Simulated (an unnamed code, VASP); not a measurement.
# Cross-check of LaBRh3 between VASP and the unnamed code

Aim: how closely do two programs agree when they are given the same cell, functional and k mesh? The cell is taken from a series of runs on this material, whose earlier steps may have relaxed, scaled, displaced or heated it; both programs get it as it stands.

Method: plane waves, with VASP 6.6.1 beside it; PBE with D3(BJ), in the unnamed code.

## Step 1: Set-up

Symmetry: Pm-3m, No. 221, cubic system. Conventional cell: a = 4.242 Å, b = 4.242 Å, c = 4.242 Å, α = 90.00°, β = 90.00°, γ = 90.00°. La has 12 Rh at 3.00 Å and 8 B at 3.67 Å nearest. B has 6 Rh at 2.12 Å and 8 La at 3.67 Å nearest. Nearest to Rh lie 2 B at 2.12 Å and 8 Rh at 3.00 Å and 4 La at 3.00 Å. Farther neighbours are not listed.

## Step 2: unnamed code: relaxation of cell and atoms, PBE with D3(BJ)

The unnamed code runs on its default PAW (the set named soft_2) files.

The relaxed volume is the usual yardstick between codes: in a stiff, nearly cubic crystal its relative difference is about their pressure difference at one cell divided by the bulk modulus.

input.yaml

```yaml
crystal:
  lattice:
    - [4.242, 0.0, 0.0]
    - [0.0, 4.242, 0.0]
    - [0.0, 0.0, 4.242]
  atoms:
    - { symbol: La, position: [0.0, 0.0, 0.0] }
    - { symbol: B, position: [0.5, 0.5, 0.5] }
    - { symbol: Rh, position: [0.0, 0.5, 0.5] }
    - { symbol: Rh, position: [0.5, 0.0, 0.5] }
    - { symbol: Rh, position: [0.5, 0.5, 0.0] }
kpoints:
  mp_grid: { grid: [8, 8, 8] }
hamiltonian:
  xc: pbe
  dispersion: d3bj
scf:
  occupations: { method: gaussian, width: 0.1 }
output:
  forces: true
  stress: true
  eigenvalues: true
relax:
  adjacent_minimum: "off"
  f_tol: 0.005
  max_steps: 60
  cell: { stress_tol: 0.03 }
```

On the command line:

```
> dft run input.yaml --threads 4 --pin off --max-ram 16384MiB --backend cpu --events-out ev --progress --plain --runs-dir out
```

Numbers of over 12 decimals in the logs are rounded to 6 here.

Log:

```text
Engine: dft, aarch64-unknown-linux-gnu
Pseudopotentials: kind: paw
Pseudopotential: La, paw, valence charge 11, recommended cutoff 420 eV (normal), La.paw
Pseudopotential: B, paw, valence charge 3, recommended cutoff 420 eV (normal), B.paw
Pseudopotential: Rh, paw, valence charge 17, recommended cutoff 420 eV (normal), Rh.paw
Functional definition: PBE
  parameter kappa = 0.804
  parameter beta = 0.066725
  exchange = pbe_x(kappa = kappa, mu = beta*pi^2/3)
  correlation = pbe_c(beta = beta)
Crystal: 5 atoms, lattice volume = 76.333 Å³
Basis set: ecut = 420 eV, 1503 PW (Γ), exchange–correlation on 60×60×60 points (8 copies of the dense FFT grid, shifted against one another)
Bands: 39, of which v1, the nominal top of the filled ones, is band 33 counted from 1 (32 counted from 0)
Symmetry: 48 space group operations
Space group: Pm-3m (ITA 221), of the structure as read, at distance tolerance 4.2e-5 Å
k-points: 35 of 512
Non-local potential: La, projectors of the file, l = 0: 3, l = 1: 2, l = 2: 2, l = 3: 3
Non-local potential: B, projectors of the file, l = 0: 2, l = 1: 2, l = 2: 1
Non-local potential: Rh, projectors of the file, l = 0: 3, l = 1: 2, l = 2: 2, l = 3: 1
PAW form: soft (Blöchl's): semilocal exchange-correlation on the pseudo side does not see the compensation charge
PAW one-centre angular grid: La, 590 points (default); XC on 64 Gauss nodes
PAW one-centre angular grid: B, 110 points (default); XC on 64 Gauss nodes
PAW one-centre angular grid: Rh, 590 points (default); XC on 64 Gauss nodes
Initial density: superposition of atomic densities (neutral atoms: chi_scale 0, normalization atom), corrected by the library's trained network
Initial wavefunctions: pseudopotential atomic-orbital guess
Functional: x = pbe(κ = 0.804, μ = 0.219515), c = pbe(β = 0.066725)
SCF iter   1: F=—  HF=-25620.681362 eV  |F-HF|=—  |Δ(HF+E_count)|=         —  Δρ=2.02e-3  dr2=2.18e-3  ethr=1.77e-3  ⟨swp⟩=4.2  Hψ=4725  notcnv=0
preconditioner: auto → Kerker (q_TF=auto, 2.656 Å⁻¹)  [metal: Δε(μ)=0.029 eV  Ē_g=7.299 eV  σ=0.100 eV  W_gap=0.16  n_scr=26 (ndim 8)  ℏωp=26.5 eV  f_vac=0.000  D(μ)=4.58/eV (n_scr^D=32)]
SCF iter   2: F=—  HF=-25620.681046 eV  |F-HF|=—  |Δ(HF+E_count)|=   3.15e-4  Δρ=1.16e-3  dr2=7.85e-4  ethr=3.35e-6  ⟨swp⟩=3.0  Hψ=2712  notcnv=0
SCF iter   3: F=—  HF=-25620.681237 eV  |F-HF|=—  |Δ(HF+E_count)|=   1.91e-4  Δρ=2.74e-4  dr2=5.45e-5  ethr=1.21e-6  ⟨swp⟩=2.0  Hψ=1865  notcnv=0
SCF iter   4: F=—  HF=-25620.681301 eV  |F-HF|=—  |Δ(HF+E_count)|=   6.41e-5  Δρ=7.53e-5  dr2=6.11e-6  ethr=8.38e-8  ⟨swp⟩=2.0  Hψ=2197  notcnv=0
SCF iter   5: F=—  HF=-25620.681300 eV  |F-HF|=—  |Δ(HF+E_count)|=   9.62e-7  Δρ=2.45e-5  dr2=3.96e-7  ethr=9.39e-9  ⟨swp⟩=2.1  Hψ=2111  notcnv=0
SCF iter   6: F=-25620.681300 eV  HF=-25620.681300 eV  |F-HF|=1.58e-8  |Δ(HF+E_count)|=   4.20e-8  Δρ=5.64e-6  dr2=2.31e-8  ethr=1.54e-10  ⟨swp⟩=9.2  Hψ=5868  notcnv=0
SCF 1 converged in 6 iterations: F = -25620.681300 eV  dr2 = 2.31e-8
  greatest PAW one-centre occupation: 1.000 electrons in one spin orbital (limit 2), on the Rh atom at site 4 (counted from 0), in its partial waves of l = 0
relax step   1: F+E_penalty+E_count = -25620.68130019 eV  Δ(F+E_penalty+E_count) = +0.000e0 eV  max|allowed force component| = 5.664e-29 eV/Å  Δτ_max = 0.0000 Å  P = -0.988 GPa  Ω = 76.333 Å³  (6 SCF iters, dr2 threshold 1.00e-7 eV, accepted)
[...]
relax step   3: F+E_penalty+E_count = -25620.68288524 eV  Δ(F+E_penalty+E_count) = -2.369e-4 eV  max|allowed force component| = 1.162e-29 eV/Å  Δτ_max = 0.0000 Å  P = -0.005 GPa  Ω = 75.912 Å³  energy of the carried Pulay correction = +2.744e-4 eV  (6 SCF iters, dr2 threshold 5.00e-7 eV, accepted)
[...]
relax step   4: F+E_penalty+E_count = -25620.68259926 eV  Δ(F+E_penalty+E_count) = +2.860e-4 eV  max|allowed force component| = 1.906e-29 eV/Å  Δτ_max = 0.0000 Å  P = -0.005 GPa  Ω = 75.912 Å³  stress off target by 4.72e-3 GPa  SCF on the basis re-selected at this cell (its energy is not comparable with the rows above)  (8 SCF iters)
basis re-selected at this cell: Δ(F+E_penalty+E_count) = +2.860e-4 eV, ΔP = +0.001 GPa vs the last step (what re-selecting the basis moved, of the pressure what is left beyond the Pulay correction that the steps carried, after the strain that the cell walked since its last selection, with what the two solves' SCF thresholds leave and, on support functions, any second-order correction that the steps lacked; it is no m [...]
SCF converged after 8 iterations
Free energy (F): -25620.682599 eV
Harris-Foulkes:  -25620.682599 eV  (|F-HF|=3.64e-12)
Internal energy: -25620.659902 eV  (E = F + TS)
E sigma→0 (E₀):  -25620.671251 eV
Entropy (-TS):   -0.022697 eV (-4.539 meV/atom)
Fermi energy:    18.042733 eV
--- Per-component energies (eV) ---
  E_band       = -368.549437
  E_kinetic    = 1972.336508
  E_local      = -6170.097681  (includes V_loc(G=0)·N_el)
  E_nonlocal   = 1177.167801
  E_hartree    = 2281.849536
  E_xc         = -840.585046
  E_vxc        = -1025.962886  (∫ρ·V_xc dr)
  E_paw        = -16259.796805  (= ΣΔE_a)
  E_vpaw       = -885.694856  (= ΣTr[D̂ρ^β])
  E_aug_tail   = 0.002606  (compensation charges beyond the density's cutoff)
  E_ewald      = -7778.910300
  E_disp       = -2.626521  (pairwise vdW)
  E_smearing   = -0.022697  (= −TS)
  E_closure    = 0.000000  (closes the sum)
  Σ components = -25620.682599   (vs F -25620.682599, Δ=0.00e0)
--- Forces (eV/Å), atoms counted from 1 ---
  atom   1  La     0.00000000     0.00000000    -0.00000000
  atom   2  B      0.00000000    -0.00000000    -0.00000000
  atom   3  Rh     0.00000000     0.00000000    -0.00000000
  atom   4  Rh    -0.00000000    -0.00000000    -0.00000000
  atom   5  Rh     0.00000000     0.00000000     0.00000000
  max |Σ_I F_I| component: 7.63e-30 eV/Å
--- Stress (GPa, compression-positive) ---
       -0.004724       0.000000      -0.000000
        0.000000      -0.004724      -0.000000
       -0.000000      -0.000000      -0.004724
  P = ⅓ Tr σ = -0.0047 GPa (-0.047 kbar)
--- Band table (eV; the first three rows and the last of 35) ---
  k-point 0: bands = [... 29 lower, 17.4884, 17.4884, 18.2341, 18.2825, 18.2825, 18.2825, 21.3950, 21.3950, ... 2 higher]
  k-point 1: bands = [... 29 lower, 17.0213, 17.7641, 18.1191, 18.2828, 18.7705, 18.7705, 21.3824, 21.4034, ... 2 higher]
  k-point 2: bands = [... 29 lower, 16.7964, 17.6296, 17.7977, 18.2836, 19.3978, 19.3978, 21.3528, 21.4394, ... 2 higher]
  k-point 34: bands = [... 29 lower, 18.1063, 18.1063, 18.1063, 20.1266, 20.1266, 20.1266, 20.8257, 20.8257, ... 2 higher]
--- Relaxed structure (3 steps of the walk, 3 accepted, 1 SCFs on fresh bases) ---
  F+E_penalty+E_count = -25620.68259926 eV   max|allowed force component| = 1.906e-29 eV/Å   (the final SCF, on the basis selected at the relaxed cell)
  cell:  # Å, volume = 75.9121 Å³
    - [4.234191, 0, 0]
    - [0, 4.234191, 0]
    - [0, 0, 4.234191]
  atoms:
    - { symbol: La, position: [0, 0, 0] }
    - { symbol: B, position: [0.5, 0.5, 0.5] }
    - { symbol: Rh, position: [0, 0.5, 0.5] }
    - { symbol: Rh, position: [0.5, 0, 0.5] }
    - { symbol: Rh, position: [0.5, 0.5, 0] }
```

It took 7.1 s on 4 threads of Arm Neoverse V1, shared host; peak memory 0.47 GiB.

## Step 3: VASP: relaxation of cell and atoms, PBE with D3(BJ)

The same cell, functional, mesh and smearing now go to VASP, with its own data sets.

Lines of VASP's logs that name or quote its potential files are left out.

INCAR

```
SYSTEM = LaBRh3
PREC = Accurate
ENCUT = 500
EDIFF = 1E-07
NELM = 200
ISMEAR = 0
SIGMA = 0.1
LREAL = .FALSE.
ALGO = Normal
GGA = PE
IVDW = 12
NBANDS = 36
LASPH = .TRUE.
LORBIT = 11
LWAVE = .FALSE.
LCHARG = .FALSE.
ISIF = 3
IBRION = 2
NSW = 80
EDIFFG = -0.005
GGA_COMPAT = .FALSE.
NELMIN = 4
LMAXMIX = 6
KPAR = 2
```

POSCAR

```
LaBRh3
1.0
    4.2420000000      0.0000000000      0.0000000000
    0.0000000000      4.2420000000      0.0000000000
    0.0000000000      0.0000000000      4.2420000000
La B Rh
1 1 3
Direct
    0.0000000000      0.0000000000      0.0000000000
    0.5000000000      0.5000000000      0.5000000000
    0.0000000000      0.5000000000      0.5000000000
    0.5000000000      0.0000000000      0.5000000000
    0.5000000000      0.5000000000      0.0000000000
```

KPOINTS

```
Automatic mesh
0
Gamma
8 8 8
0 0 0
```

PAW data sets: La, B and Rh_pv (PBE family, release 64).

On the command line:

```
> mpirun -np 2 vasp_std
```

Log:

```text
[banner, memory and clock lines left out]
running    2 mpi-ranks, on    1 nodes
 distrk:  each k-point on    1 cores,    2 groups
 distr:  one band on    1 cores,    1 groups

 POSCAR found type information on POSCAR LaB Rh
 POSCAR found :  3 types and       5 ions
 LDA part: xc-table for (Slater+PW92), standard interpolation
 POSCAR, INCAR and KPOINTS ok, starting setup
 FFT: planning ... GRIDC
 FFT: planning ... GRID_SOFT
 FFT: planning ... GRID
 WAVECAR not read
 entering main loop
       N       E                     dE             d eps       ncg     rms          rms(c)
DAV:   1     0.623497940751E+03    0.62350E+03   -0.31363E+04  3480   0.245E+03
DAV:   2     0.472903005767E+02   -0.57621E+03   -0.55348E+03  2576   0.534E+02
DAV:   3    -0.317930821488E+02   -0.79083E+02   -0.73360E+02  3492   0.156E+02
DAV:   4    -0.394446158891E+02   -0.76515E+01   -0.74733E+01  4624   0.551E+01
DAV:   5    -0.397337919645E+02   -0.28918E+00   -0.28456E+00  3828   0.762E+00    0.208E+01
DAV:   6    -0.378373704729E+02    0.18964E+01   -0.44676E+01  3648   0.421E+01    0.839E+00
DAV:   7    -0.367937609432E+02    0.10436E+01   -0.96871E+00  4016   0.222E+01    0.445E+00
DAV:   8    -0.367848194210E+02    0.89415E-02   -0.50216E-01  4464   0.442E+00    0.159E+00
DAV:   9    -0.367749752946E+02    0.98441E-02   -0.61749E-02  3748   0.181E+00    0.459E-01
DAV:  10    -0.367765268232E+02   -0.15515E-02   -0.63580E-03  4032   0.493E-01    0.127E-01
DAV:  11    -0.367771738940E+02   -0.64707E-03   -0.21121E-03  3888   0.204E-01    0.826E-02
DAV:  12    -0.367773937456E+02   -0.21985E-03   -0.57258E-04  4136   0.102E-01    0.456E-02
DAV:  13    -0.367774645388E+02   -0.70793E-04   -0.42235E-04  3840   0.856E-02    0.544E-03
DAV:  14    -0.367774660280E+02   -0.14893E-05   -0.18794E-05  3492   0.211E-02    0.327E-03
DAV:  15    -0.367774658606E+02    0.16749E-06   -0.22134E-06  3476   0.688E-03    0.111E-03
DAV:  16    -0.367774659654E+02   -0.10487E-06   -0.15191E-07  2488   0.275E-03    0.307E-04
DAV:  17    -0.367774659405E+02    0.24868E-07   -0.14738E-08  1676   0.170E-03
   1 F= -.39388294E+02 E0= -.39376904E+02  d E =-.393883E+02
 curvature:   0.00 expect dE= 0.000E+00 dE for cont linesearch  0.000E+00
 trial: gam= 0.00000 g(F)=  0.000E+00 g(S)=  0.592E-02 ort = 0.000E+00 (trialstep = 0.100E+01)
 search vector abs. value=  0.592E-02
 bond charge predicted
       N       E                     dE             d eps       ncg     rms          rms(c)
DAV:   1    -0.369636121672E+02   -0.18615E+00   -0.36939E+00  2692   0.160E+01    0.375E+00
DAV:   2    -0.367887213292E+02    0.17489E+00   -0.18522E+00  3692   0.102E+01    0.151E+00
DAV:   3    -0.367426047862E+02    0.46117E-01   -0.22534E-01  3652   0.363E+00    0.387E-01
DAV:   4    -0.367407521221E+02    0.18527E-02   -0.30823E-02  4136   0.118E+00    0.154E-01
DAV:   5    -0.367405058378E+02    0.24628E-03   -0.34365E-03  3836   0.450E-01    0.107E-01
DAV:   6    -0.367406114287E+02   -0.10559E-03   -0.33274E-04  3592   0.112E-01    0.173E-02
DAV:   7    -0.367406219326E+02   -0.10504E-04   -0.37581E-05  4420   0.343E-02    0.103E-02
DAV:   8    -0.367406239874E+02   -0.20547E-05   -0.45420E-06  3604   0.149E-02    0.497E-03
DAV:   9    -0.367406243099E+02   -0.32255E-06   -0.19197E-06  3612   0.941E-03    0.170E-03
DAV:  10    -0.367406244648E+02   -0.15486E-06   -0.48410E-07  3096   0.362E-03    0.765E-04
DAV:  11    -0.367406245604E+02   -0.95589E-07   -0.31972E-08  1672   0.206E-03
   2 F= -.39386935E+02 E0= -.39375689E+02  d E =0.135893E-02
 trial-energy change:    0.001359  1 .order    0.001425   -0.005923    0.008773
 step:   0.4096(harm=  0.4030)  dis= 0.00000  next Energy=   -39.389511 (dE=-0.122E-02)
 bond charge predicted
       N       E                     dE             d eps       ncg     rms          rms(c)
DAV:   1    -0.368397473544E+02   -0.99123E-01   -0.12921E+00  2664   0.951E+00    0.206E+00
DAV:   2    -0.367770831456E+02    0.62664E-01   -0.59390E-01  3736   0.569E+00    0.777E-01
DAV:   3    -0.367649907994E+02    0.12092E-01   -0.67050E-02  3808   0.210E+00    0.237E-01
DAV:   4    -0.367642131996E+02    0.77760E-03   -0.64490E-03  4004   0.544E-01    0.848E-02
DAV:   5    -0.367642317965E+02   -0.18597E-04   -0.31454E-04  4020   0.108E-01    0.523E-02
DAV:   6    -0.367642357858E+02   -0.39892E-05   -0.71000E-05  3984   0.705E-02    0.113E-02
DAV:   7    -0.367642350219E+02    0.76389E-06   -0.14875E-05  4552   0.277E-02    0.520E-03
DAV:   8    -0.367642354449E+02   -0.42304E-06   -0.14142E-06  3472   0.646E-03    0.257E-03
DAV:   9    -0.367642355509E+02   -0.10596E-06   -0.36295E-07  2972   0.420E-03    0.125E-03
DAV:  10    -0.367642355971E+02   -0.46241E-07   -0.10225E-07  2104   0.223E-03
   3 F= -.39389517E+02 E0= -.39378186E+02  d E =-.122341E-02
 curvature:  -0.20 expect dE=-0.483E-07 dE for cont linesearch -0.483E-07
 trial: gam= 0.00000 g(F)=  0.772E-64 g(S)=  0.240E-06 ort =-0.377E-04 (trialstep = 0.882E+00)
 search vector abs. value=  0.240E-06
 reached required accuracy - stopping structural energy minimisation
```

(Continued in part 2 of 2.)

[Lines on the potential files, build, host, timing and source positions are cut from VASP's logs without a mark.]

[Logs are printed without paths, hosts, clocks, repeated set-up lines and the standing remarks that a program may print on its own settings, such as how far it seeks lower states.]

[Hosts, paths, dates, database ids (printed as entryN), source tags and the programs' standing remarks are cut or masked in the printed files.]

[VASP runs that did not converge can be left out without a line of their own.]
